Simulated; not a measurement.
## 1T-PbSe2 monolayer in a perpendicular field

What dipole does a perpendicular field induce in the 1T-PbSe2 monolayer, and does the gap follow? A positive field points along +c.

Program: an electronic-structure code. Level of theory: plane-wave DFT, PBE-D3(BJ), built-in PAW (set soft_1); PAW set soft_1. Results are calculated unless marked as measured.

### Step 1. Starting point

The cell holds 3 atoms: 2 Se and 1 Pb. Its edges and angles: a = 3.625 Å, b = 3.625 Å, c = 36.758 Å, α = 90.0°, β = 90.0°, γ = 120.0°. Vacuum lies along c.

Coordinates:

```cif
data_structure
_symmetry_space_group_name_H-M 'P 1'
_symmetry_Int_Tables_number 1
_cell_length_a 3.6248
_cell_length_b 3.6248
_cell_length_c 36.7575
_cell_angle_alpha 90.000
_cell_angle_beta 90.000
_cell_angle_gamma 120.000
_cell_volume 418.27
loop_
_atom_site_label
_atom_site_type_symbol
_atom_site_fract_x
_atom_site_fract_y
_atom_site_fract_z
_atom_site_occupancy
Se1 Se 0.66667 0.33333 0.46113 1
Pb2 Pb 0.00000 0.00000 0.50000 1
Se3 Se 0.33333 0.66667 0.53887 1
```

### Step 2. Relaxation

The starting cell is a guess, so the in-plane lattice and the atoms are relaxed first, with the slab cut off from its images along the normal.

input.yaml

```yaml
crystal:
  lattice:
    - [3.624842, 0.0, 0.0]
    - [-1.812421, 3.1392052567, 0.0]
    - [0.0, 0.0, 36.7575020507]
  atoms:
    - { symbol: Se, position: [0.6666666667, 0.3333333333, 0.4611303558] }
    - { symbol: Pb, position: [0.0, 0.0, 0.5] }
    - { symbol: Se, position: [0.3333333333, 0.6666666667, 0.5388696442] }
  periodic: [true, true, false]
kpoints:
  mp_grid: { grid: [12, 12, 1] }
hamiltonian:
  xc: pbe
  dispersion: d3bj
  pseudopotentials: { kind: paw, paw: { folder: soft_1 } }
scf:
  occupations: { method: fermi_dirac, width: 0.05 }
  convergence: { dr2_threshold: 1.0e-09 }
relax:
  f_tol: 0.004
  max_steps: 90
  cell: {}
output:
  write_potential: true
  write_density: true
  volumetric_format: npy
```

Launch:

```console
$ dft run input.yaml --threads 2 --pin off --max-ram 3072MiB --backend cpu --events-out ev --progress --plain --runs-dir out
```

Numbers of over 12 decimals in the logs are rounded to 6 here.

What it wrote:

```text
Warning: relax.cell: scf.convergence.dr2_threshold = 1e-9 eV is looser than the 1.8147134165e-10 eV advised for a relaxation that steers and ends on the stress (1e-10 eV for each atom of the cell: 3, times the square of relax.cell.stress_2d_tol = 0.05 N/m over 12.9 Å (the atoms' height at the walk's start and 5 Å past either face), 3.889e-2 GPa, over a crystal's default 0.05). What an SCF threshold leaves in a stress goes as its square root, and in the free energy as the threshold itself, and one threshold admits the most on a small cell: [figures from the program's tests cut] Set scf.convergence.dr2_threshold to 1.8147134165e-10 eV or tighter. [rest of the remark cut]
Engine: dft, aarch64-unknown-linux-gnu
Pseudopotentials: kind: paw
Pseudopotential: Se, paw, valence charge 16, recommended cutoff 420 eV (normal), soft_1/Se.paw
Pseudopotential: Pb, paw, valence charge 14, recommended cutoff 420 eV (normal), soft_1/Pb.paw
Functional definition: PBE
  parameter kappa = 0.804
  parameter beta = 0.066725
  exchange = pbe_x(kappa = kappa, mu = beta*pi^2/3)
  correlation = pbe_c(beta = beta)
Crystal: 3 atoms, lattice volume = 418.268 Å³
Basis set: ecut = 420 eV, 8067 PW (Γ), exchange–correlation on 50×50×500 points (8 copies of the dense FFT grid, shifted against one another)
Bands: 28, of which v1, the nominal top of the filled ones, is band 23 counted from 1 (22 counted from 0)
Symmetry: 12 space group operations
Space group: P-3m1 (ITA 164), of the structure as read, at distance tolerance 7.5e-5 Å
k-points: 19 of 144
Non-local potential: Se, projectors of the file, l = 0: 2, l = 1: 2, l = 2: 3, l = 3: 1
Non-local potential: Pb, projectors of the file, l = 0: 2, l = 1: 2, l = 2: 2, l = 3: 1
PAW form: soft (Blöchl's): semilocal exchange-correlation on the pseudo side does not see the compensation charge
PAW one-centre angular grid: Se, 590 points (default); XC on 64 Gauss nodes
PAW one-centre angular grid: Pb, 590 points (default); XC on 64 Gauss nodes
Initial density: superposition of atomic densities (neutral atoms: chi_scale 0, normalization atom)
Initial wavefunctions: pseudopotential atomic-orbital guess
Functional: x = pbe(κ = 0.804, μ = 0.219515), c = pbe(β = 0.066725)
iter 1 solved again at ethr=2.46e-3 eV; its pass at ethr=3.10e-3 eV (dr2=1.13e0 eV) is discarded
SCF iter   1: F=—  HF=-22846.080908 eV  |F-HF|=—  |Δ(HF+E_count)|=         —  Δρ=1.57e-2  dr2=1.16e0  ethr=2.46e-3  ⟨swp⟩=1.3  Hψ=5477  notcnv=0
preconditioner: auto → Resta (q_TF=auto, 1.888 Å⁻¹)  ε∞=1.4  [insulator: Δε(μ)=0.825 eV  Ē_g=15.032 eV  σ=0.050 eV  W_gap=1.00  n_scr=22 (ndim 8)  ℏωp=9.3 eV  f_vac=0.812  D(μ)=0.00/eV (n_scr^D=0)  ε∞_Penn≈1.4  vacuum switching on, ρ_ref=1.6e-2 e/Å³]
SCF iter   2: F=—  HF=-22845.744317 eV  |F-HF|=—  |Δ(HF+E_count)|=   3.37e-1  Δρ=6.82e-3  dr2=1.26e-1  ethr=2.46e-3  ⟨swp⟩=4.5  Hψ=1153  notcnv=0
SCF iter   3: F=—  HF=-22845.744194 eV  |F-HF|=—  |Δ(HF+E_count)|=   1.22e-4  Δρ=2.56e-3  dr2=2.73e-2  ethr=2.75e-4  ⟨swp⟩=4.4  Hψ=1194  notcnv=0  defer=13
SCF iter   4: F=—  HF=-22845.742475 eV  |F-HF|=—  |Δ(HF+E_count)|=   1.72e-3  Δρ=6.79e-4  dr2=3.35e-3  ethr=5.94e-5  ⟨swp⟩=3.5  Hψ=1009  notcnv=0  defer=13
SCF iter   5: F=—  HF=-22845.742209 eV  |F-HF|=—  |Δ(HF+E_count)|=   2.66e-4  Δρ=1.50e-4  dr2=4.71e-5  ethr=7.29e-6  ⟨swp⟩=3.3  Hψ=1048  notcnv=0  defer=13
SCF iter   6: F=—  HF=-22845.742239 eV  |F-HF|=—  |Δ(HF+E_count)|=   2.94e-5  Δρ=3.18e-5  dr2=2.80e-6  ethr=1.02e-7  ⟨swp⟩=3.1  Hψ=1164  notcnv=0  defer=13
SCF iter   7: F=—  HF=-22845.742205 eV  |F-HF|=—  |Δ(HF+E_count)|=   3.32e-5  Δρ=1.15e-5  dr2=4.73e-7  ethr=6.09e-9  ⟨swp⟩=3.5  Hψ=1197  notcnv=0  defer=13
SCF iter   8: F=—  HF=-22845.742205 eV  |F-HF|=—  |Δ(HF+E_count)|=   4.51e-8  Δρ=6.08e-6  dr2=8.85e-8  ethr=1.03e-9  ⟨swp⟩=3.1  Hψ=1196  notcnv=0  defer=13
SCF iter   9: F=—  HF=-22845.742205 eV  |F-HF|=—  |Δ(HF+E_count)|=   4.42e-8  Δρ=1.51e-6  dr2=5.94e-9  ethr=1.92e-10  ⟨swp⟩=2.9  Hψ=1123  notcnv=0  defer=13
SCF iter  10: F=-22845.742205 eV  HF=-22845.742205 eV  |F-HF|=1.75e-10  |Δ(HF+E_count)|=   4.58e-9  Δρ=2.89e-7  dr2=2.72e-10  ethr=2.17e-12  ⟨swp⟩=13.3  Hψ=4288  notcnv=0
SCF 1 converged in 10 iterations: F = -22845.742205 eV  dr2 = 2.72e-10
  greatest PAW one-centre occupation: 1.000 electrons in one spin orbital (limit 2), on the Se atom at site 2 (counted from 0), in its partial waves of l = 2
relax step   1: F+E_penalty+E_count = -22845.74220535 eV  Δ(F+E_penalty+E_count) = +0.000e0 eV  max|allowed force component| = 4.795e0 eV/Å  Δτ_max = 0.0000 Å  P = +19.572 N/m  Ω = 418.268 Å³  fix = [c, alpha, beta]  reactions: c +0.000 N/m  (10 SCF iters, accepted)
Crystal: 3 atoms, lattice volume = 426.778 Å³
Basis set: ecut = 420 eV, 8295 PW (Γ), exchange–correlation on 50×50×500 points (8 copies of the dense FFT grid, shifted against one another)
Initial density: handed on by an earlier stage of this run
Initial wavefunctions: those handed on with the density
iter 1 solved again at ethr=1.53e-4 eV; its pass at ethr=3.10e-3 eV (dr2=7.03e-2 eV) is discarded
SCF iter   1: F=—  HF=-22847.190152 eV  |F-HF|=—  |Δ(HF+E_count)|=         —  Δρ=4.38e-3  dr2=7.07e-2  ethr=1.53e-4  ⟨swp⟩=3.1  Hψ=4088  notcnv=0
preconditioner: auto → LDOS  [metal: Δε(μ)=0.059 eV  Ē_g=14.539 eV  σ=0.050 eV  W_gap=0.28  n_scr=22 (ndim 8)  ℏωp=9.2 eV  f_vac=0.806  D(μ)=0.80/eV (n_scr^D=6)  β→1.0]
SCF iter   2: F=—  HF=-22847.176772 eV  |F-HF|=—  |Δ(HF+E_count)|=   1.34e-2  Δρ=1.63e-3  dr2=1.30e-2  ethr=1.53e-4  ⟨swp⟩=4.6  Hψ=1364  notcnv=0
SCF iter   3: F=—  HF=-22847.171402 eV  |F-HF|=—  |Δ(HF+E_count)|=   5.37e-3  Δρ=3.79e-4  dr2=9.07e-4  ethr=2.82e-5  ⟨swp⟩=3.1  Hψ=1224  notcnv=0
SCF iter   4: F=—  HF=-22847.171062 eV  |F-HF|=—  |Δ(HF+E_count)|=   3.40e-4  Δρ=9.39e-5  dr2=8.51e-5  ethr=1.97e-6  ⟨swp⟩=3.1  Hψ=1229  notcnv=0
SCF iter   5: F=—  HF=-22847.171053 eV  |F-HF|=—  |Δ(HF+E_count)|=   8.75e-6  Δρ=2.78e-5  dr2=7.61e-6  ethr=1.85e-7  ⟨swp⟩=3.8  Hψ=1163  notcnv=0
SCF iter   6: F=—  HF=-22847.171053 eV  |F-HF|=—  |Δ(HF+E_count)|=   1.00e-7  Δρ=7.32e-6  dr2=1.52e-7  ethr=1.65e-8  ⟨swp⟩=2.8  Hψ=1017  notcnv=0
SCF iter   7: F=—  HF=-22847.171032 eV  |F-HF|=—  |Δ(HF+E_count)|=   2.14e-5  Δρ=1.67e-6  dr2=1.34e-8  ethr=3.30e-10  ⟨swp⟩=3.3  Hψ=955  notcnv=0
SCF iter   8: F=-22847.171032 eV  HF=-22847.171032 eV  |F-HF|=9.75e-10  |Δ(HF+E_count)|=   3.07e-8  Δρ=3.77e-7  dr2=7.16e-10  ethr=2.17e-12  ⟨swp⟩=11.1  Hψ=4746  notcnv=0
SCF 2 converged in 8 iterations: F = -22847.171032 eV  dr2 = 7.16e-10
[...]
SCF iter   3: F=—  HF=-22847.661034 eV  |F-HF|=—  |Δ(HF+E_count)|=   1.91e-3  Δρ=2.94e-4  dr2=1.65e-3  ethr=1.66e-5  ⟨swp⟩=3.0  Hψ=1178  notcnv=0
SCF iter   4: F=—  HF=-22847.660644 eV  |F-HF|=—  |Δ(HF+E_count)|=   3.90e-4  Δρ=6.87e-5  dr2=4.10e-5  ethr=3.59e-6  ⟨swp⟩=2.9  Hψ=750  notcnv=0
SCF iter   5: F=—  HF=-22847.660631 eV  |F-HF|=—  |Δ(HF+E_count)|=   1.29e-5  Δρ=1.44e-5  dr2=2.28e-6  ethr=8.91e-8  ⟨swp⟩=3.3  Hψ=1162  notcnv=0
SCF iter   6: F=—  HF=-22847.660611 eV  |F-HF|=—  |Δ(HF+E_count)|=   2.03e-5  Δρ=2.42e-6  dr2=3.57e-8  ethr=4.95e-9  ⟨swp⟩=3.5  Hψ=943  notcnv=0
SCF iter   7: F=—  HF=-22847.660611 eV  |F-HF|=—  |Δ(HF+E_count)|=   3.25e-8  Δρ=6.26e-7  dr2=1.88e-9  ethr=7.76e-11  ⟨swp⟩=3.3  Hψ=1213  notcnv=0
SCF iter   8: F=-22847.660611 eV  HF=-22847.660611 eV  |F-HF|=3.78e-10  |Δ(HF+E_count)|=   1.95e-9  Δρ=1.80e-7  dr2=1.60e-10  ethr=2.17e-12  ⟨swp⟩=11.7  Hψ=4124  notcnv=0
SCF 3 converged in 8 iterations: F = -22847.660611 eV  dr2 = 1.60e-10
relax step   3: F+E_penalty+E_count = -22847.66061077 eV  Δ(F+E_penalty+E_count) = -4.896e-1 eV  max|allowed force component| = 6.419e-1 eV/Å  Δτ_max = 0.0244 Å  P = +3.183 N/m  Ω = 467.969 Å³  energy of the carried Pulay correction = -1.528e-3 eV  fix = [c, alpha, beta]  reactions: c +0.000 N/m  (8 SCF iters, accepted)
[...]
relax step   4: F+E_penalty+E_count = -22847.74542698 eV  Δ(F+E_penalty+E_count) = -8.482e-2 eV  max|allowed force component| = 1.727e-1 eV/Å  Δτ_max = 0.0251 Å  P = +0.822 N/m  Ω = 487.723 Å³  energy of the carried Pulay correction = -2.090e-3 eV  fix = [c, alpha, beta]  reactions: c +0.000 N/m  (8 SCF iters, accepted)
[...]
relax step   5: F+E_penalty+E_count = -22847.75263994 eV  Δ(F+E_penalty+E_count) = -7.213e-3 eV  max|allowed force component| = 2.508e-2 eV/Å  Δτ_max = 0.0096 Å  P = +0.109 N/m  Ω = 494.801 Å³  energy of the carried Pulay correction = -2.285e-3 eV  fix = [c, alpha, beta]  reactions: c +0.000 N/m  (6 SCF iters, accepted)
[...]
relax step   6: F+E_penalty+E_count = -22847.75276205 eV  Δ(F+E_penalty+E_count) = -1.221e-4 eV  max|allowed force component| = 3.283e-3 eV/Å  Δτ_max = 0.0029 Å  P = +0.010 N/m  Ω = 495.615 Å³  energy of the carried Pulay correction = -2.307e-3 eV  fix = [c, alpha, beta]  reactions: c +0.000 N/m  (6 SCF iters, accepted)
[...]
relax step   7: F+E_penalty+E_count = -22847.75444064 eV  Δ(F+E_penalty+E_count) = -1.679e-3 eV  max|allowed force component| = 4.016e-3 eV/Å  Δτ_max = 0.0000 Å  P = +0.020 N/m  Ω = 495.615 Å³  fix = [c, alpha, beta]  reactions: c +0.000 N/m  stress off target by 2.04e-2 N/m on what of the cell is left free  SCF on the basis re-selected at this cell (its energy is not comparable with the rows above)  (7 SCF iters)
[...]
relax step   8: F+E_penalty+E_count = -22847.75444296 eV  Δ(F+E_penalty+E_count) = -2.313e-6 eV  max|allowed force component| = 2.259e-4 eV/Å  Δτ_max = 0.0006 Å  P = +0.028 N/m  Ω = 495.615 Å³  fix = [c, alpha, beta]  reactions: c +0.000 N/m  (4 SCF iters, accepted)
iter 1 solved again at ethr=3.00e-7 eV; its pass at ethr=3.10e-3 eV (dr2=1.38e-4 eV) is discarded
SCF iter   1: F=—  HF=-22847.754470 eV  |F-HF|=—  |Δ(HF+E_count)|=         —  Δρ=9.59e-7  dr2=7.69e-9  ethr=3.00e-7  ⟨swp⟩=6.0  Hψ=5845  notcnv=0
eigensolver tolerance schedule: the retry pair's looser diagonalisation over-reported the residual by 17940.72 of it (diagonalisation noise at an unbounded share of the residual, at the tolerance the schedule requests for it); recorded, not acted on — ethr = c·dr2/N_el stays at c = 1.0e-1
SCF iter   2: F=—  HF=-22847.754443 eV  |F-HF|=—  |Δ(HF+E_count)|=   2.70e-5  Δρ=1.53e-6  dr2=2.80e-8  ethr=1.67e-11  ⟨swp⟩=5.7  Hψ=1873  notcnv=0
SCF iter   3: F=—  HF=-22847.754443 eV  |F-HF|=—  |Δ(HF+E_count)|=   1.26e-9  Δρ=5.32e-7  dr2=1.47e-9  ethr=1.67e-11  ⟨swp⟩=2.4  Hψ=999  notcnv=0
SCF iter   4: F=-22847.754443 eV  HF=-22847.754443 eV  |F-HF|=2.80e-10  |Δ(HF+E_count)|=  1.67e-10  Δρ=3.16e-7  dr2=6.70e-10  ethr=2.17e-12  ⟨swp⟩=17.9  Hψ=4410  notcnv=0
SCF 9 converged in 4 iterations: F = -22847.754443 eV  dr2 = 6.70e-10
relax step   9: F+E_penalty+E_count = -22847.75444296 eV  Δ(F+E_penalty+E_count) = -7.640e-11 eV  max|allowed force component| = 2.237e-4 eV/Å  Δτ_max = 0.0000 Å  P = +0.028 N/m  Ω = 495.615 Å³  fix = [c, alpha, beta]  reactions: c +0.000 N/m  stress off target by 2.77e-2 N/m on what of the cell is left free  SCF on the basis re-selected at this cell (its energy is not comparable with the rows above)  (4 SCF iters)
basis re-selected at this cell: Δ(F+E_penalty+E_count) = -7.640e-11 eV, ΔP = -0.000 N/m vs the last step (what re-selecting the basis moved, of the pressure what is left beyond the Pulay correction that the steps carried, after the strain that the cell walked since its last selection, with what the two solves' SCF thresholds leave and, on support functions, any second-order correction that the steps lacked; it is no  [...]
WARN: The output density's exchange-correlation potential varies sharply where the density is thin. Do not read a vacuum level from v_tot or v_xc, or from such a field of the output density. On a cell that repeats whose density bears no net charge and no dipole along the vacuum's axis use v_es (v_loc + v_h of the components); under efield.dipole_correction with no amplitude use v_es + v_field, which holds any externa [...]
SCF converged after 4 iterations
Free energy (F): -22847.754443 eV
Harris-Foulkes:  -22847.754443 eV  (|F-HF|=2.80e-10)
Internal energy: -22847.746609 eV  (E = F + TS)
E sigma→0 (E₀):  -22847.750526 eV
Entropy (-TS):   -0.007834 eV (-2.611 meV/atom)
Fermi energy:    -5.852944 eV
--- Per-component energies (eV) ---
  E_band       = -1452.253548
  E_kinetic    = 514.027083
  E_local      = -112747.060178  (includes V_loc(G=0)·N_el)
  E_nonlocal   = -399.545412
  E_hartree    = 56075.744827
  E_xc         = -372.032835
  E_vxc        = -313.933890  (∫ρ·V_xc dr)
  E_paw        = -14660.458789  (= ΣΔE_a)
  E_vpaw       = -657.226337  (= ΣTr[D̂ρ^β])
  E_aug_tail   = -0.000732  (compensation charges beyond the density's cutoff)
  E_ewald      = 48742.310775
  E_disp       = -0.731347  (pairwise vdW)
  E_smearing   = -0.007834  (= −TS)
  E_closure    = -0.000000  (closes the sum)
  Σ components = -22847.754443   (vs F -22847.754443, Δ=0.00e0)
--- Forces (eV/Å), atoms counted from 1 ---
  atom   1  Se     0.00000000     0.00000000    -0.00022370
  atom   2  Pb     0.00000000    -0.00000000     0.00000000
  atom   3  Se     0.00000000    -0.00000000     0.00022370
  max |Σ_I F_I| component: 2.89e-19 eV/Å
--- 2D stress c σ (N/m, compression-positive) ---
        0.027712      -0.000000       0.000000
       -0.000000       0.027712      -0.000000
        0.000000      -0.000000       0.000000
  P = ½ c Tr σ = 0.0277 N/m
--- Band table (eV; the first three rows and the last of 19) ---
  k-point 0: bands = [... 19 lower, -6.4236, -6.4236, -5.9389, -5.9389, -5.2626, -2.8943, -1.2608, -1.2608, ... 1 higher]
  k-point 1: bands = [... 19 lower, -6.9635, -6.5773, -6.3030, -5.9308, -4.9183, -2.4910, -1.5029, -1.1322, ... 1 higher]
  k-point 2: bands = [... 19 lower, -7.1977, -6.9142, -6.8579, -5.9630, -4.6912, -2.1775, -1.2364, -0.8432, ... 1 higher]
  k-point 18: bands = [... 19 lower, -9.1888, -8.8922, -6.7730, -6.7730, -5.1098, -1.1032, -1.1032, 0.3401, ... 1 higher]
  the weakly bound empty levels are not read free of the cell's end (no_gap_told)
--- Relaxed structure (7 steps of the walk, 7 accepted, 2 SCFs on fresh bases) ---
  F+E_penalty+E_count = -22847.75444296 eV   max|allowed force component| = 2.237e-4 eV/Å   (the final SCF, on the basis selected at the relaxed cell)
  cell:  # Å, volume = 495.6145 Å³
    - [3.945788, 0, 0]
    - [-1.972894, 3.417152, 0]
    - [0, 0, 36.7575020507]
  atoms:
    - { symbol: Se, position: [0.666667, 0.333333, 0.454192] }
    - { symbol: Pb, position: [0, 0, 0.5] }
    - { symbol: Se, position: [0.333333, 0.666667, 0.545808] }
```

Elapsed: 68 s, on 2 threads of Arm Neoverse V1, shared host; peak memory 0.77 GiB; 2.2 min of CPU time.

Relaxation path:

```csv
step,energy less that of the first step (eV),largest force component (eV/Å),volume (Å³)
1,0.0000,4.7953,418.27
2,-1.4288,1.7058,426.78
3,-1.9184,0.6419,467.97
4,-2.0032,0.1727,487.72
5,-2.0104,0.0251,494.80
6,-2.0106,0.0033,495.61
7*,-2.0122,0.0040,495.61
8,-2.0122,0.0002,495.61
9*,-2.0122,0.0002,495.61
```

Relaxation steps marked * repeat the geometry before them on a plane-wave basis chosen anew for their cell, so energy and pressure can jump there.

Forces are held to the 12 operations that the run works with; a distortion that breaks them can't arise in this run.

```csv
cell as run,before,after,change
a (Å),3.625,3.946,+8.9 %
b (Å),3.625,3.946,+8.9 %
```

The atoms that moved most (Å, along periodic axes as changes of fractional coordinates times the final cell, across vacuum about the mean position):

```csv
atom,dx,dy,dz,length
Se3,0.000,0.000,0.255,0.255
Se1,0.000,0.000,-0.255,0.255
```

Final coordinates:

```xyz
3
Lattice="3.9458 0.0000 0.0000 -1.9729 3.4172 0.0000 0.0000 0.0000 36.7575" Properties=species:S:1:pos:R:3
Se    1.9729    1.1391   16.6950
Pb    0.0000    0.0000   18.3788
Se    0.0000    2.2781   20.0625
```

This step gave:

```yaml
energy_at_zero_smearing: -22847.7505 eV
```

The lattice constant a goes from 3.625 to 3.946 Å.

(Continued in part 2 of 2.)

[Logs are printed without paths, hosts, clocks, repeated set-up lines and the standing remarks that a program may print on its own settings, such as how far it seeks lower states.]

[Hosts, paths, dates, database ids (printed as entryN), source tags and the programs' standing remarks are cut or masked in the printed files.]

[Maps of the electrostatic potential energy from the program leave out the sawtooth potential of an applied field or a dipole correction, so their vacuum need not be flat; planar profiles and work functions include it.]
